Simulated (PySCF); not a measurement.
Gas-phase reaction: SiCl₂F₂ ⇌ SiF₂ + 2 Cl

Method: PySCF energies plus ideal-gas RRHO corrections (1 bar). † marks an energy on the PBE0/def2-TZVP geometry and frequencies; other levels use their own. 6-31G* has spherical d functions here. Open shells (unrestricted): Cl (multiplicity 2); the rest are closed-shell singlets. Spin-orbit splitting is ignored; it lowers the true energy and changes the entropy of Cl.

```
level               ΔH°(298 K), kJ
------------------  --------------
BLYP/def2-TZVP†                672
HF/6-31G*               (withheld)
PBE/def2-TZVP†                 739
PBE0/def2-SVP†                 732
ωB97M-V/def2-TZVP†      (withheld)
ωB97X-V/def2-TZVP†      (withheld)
```

Q: Fill in the missing entries.

A: 
- HF/6-31G*, ΔH°(298 K), kJ: 563
- ωB97M-V/def2-TZVP†, ΔH°(298 K), kJ: 745
- ωB97X-V/def2-TZVP†, ΔH°(298 K), kJ: 752
